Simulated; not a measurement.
This singlet lies 2.02 eV below the relaxed triplet at the level frozen-core CCSD(T)/cc-pVTZ // B3LYP-D3(BJ)/def2-TZVP.

Species: CH₃FGe, SMILES `[CH3][Ge][F]` (lower singlet) (charge 0, multiplicity 1).

Problem. Give a relaxed geometry from B3LYP-D3(BJ)/def2-TZVP run with an electronic-structure code.

Solution. the end point of this relaxation (outside a Z-matrix the atoms follow the SMILES, hydrogens last).
Bonded distances (Å): C1–Ge2 1.999, C1–H4 1.094, C1–H5 1.091, C1–H6 1.094, Ge2–F3 1.780. Angles (°): Ge2–C1–H4 108.9, Ge2–C1–H5 112.6, Ge2–C1–H6 109.0, H4–C1–H5 109.4, H4–C1–H6 107.3, H5–C1–H6 109.4, C1–Ge2–F3 95.0.
